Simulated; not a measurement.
Bond stretch in GaN, triplet.

Computed with FIC MRCISD+Q on CASSCF(8,8)/cc-pVDZ, cores with 3d frozen.

Problem. Relative to R = 2.01 Å, what are the energies at R = 1.93, 2.15, 2.32, 2.47 Å?

Solution. 6.1 kJ/mol at 1.93 Å, 5.3 kJ/mol at 2.15 Å, 25.7 kJ/mol at 2.32 Å, 47.8 kJ/mol at 2.47 Å.

The scan ran from 1.49 to 7.52 Å; beyond the distances shown full CI changes its symmetry label.
